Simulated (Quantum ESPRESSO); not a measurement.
# Rb₂NaScF₆: field gradients at the nuclei

```
NaRb2ScF6
1.0
    0.00000     4.37453     4.37453
    4.37453     0.00000     4.37453
    4.37453     4.37453     0.00000
Rb Na Sc F
2 1 1 6
Direct
  0.75000   0.75000   0.75000
  0.25000   0.25000   0.25000
  0.50000   0.50000   0.50000
  0.00000   0.00000   0.00000
  0.76677   0.23323   0.23323
  0.23323   0.76677   0.76677
  0.23323   0.76677   0.23323
  0.76677   0.23323   0.76677
  0.23323   0.23323   0.76677
  0.76677   0.76677   0.23323
```
The cell comes from the Materials Project (a computed structure). It is Rb2NaScF6 in Fm-3m; whether this form has been observed was not checked. Stability against distortions was not tested. The run has no spin polarisation.

Computed: field gradients by a PBE PAW density (pw.x of a modified build of Quantum ESPRESSO, JTH datasets) with the all-electron reconstruction of Petrilli and co-workers, 30 Ha, k-mesh 5×5×5 through Γ.

| site | site symmetry | Vzz (a.u.) | η_Q | ∣C_Q∣ (MHz) |
|---|---|---|---|---|
| Rb (atoms 1, 2) | -43m | 0 | – | 0 (⁸⁵Rb) |
| Na (atom 3) | m-3m | 0 | – | 0 (²³Na) |
| Sc (atom 4) | m-3m | 0 | – | 0 (⁴⁵Sc) |
| F (atoms 5, 6, 7, 8, 9, 10) | 4mm | 0.266 | 0.00 | – |

Quadrupole moments taken as inputs (sizes, barn, from the tables of PySCF and pymatgen): ⁸⁵Rb 0.276, ²³Na 0.104, ⁴⁵Sc 0.22.

Convention: |Vzz| is the largest principal value, η_Q = (Vxx − Vyy)/Vzz, |C_Q| = |eQVzz/h|. Cores are frozen. Against all-electron runs on small test molecules, this scheme's |Vzz| missed by −6 to +4 % (−29 % in KF) on F.
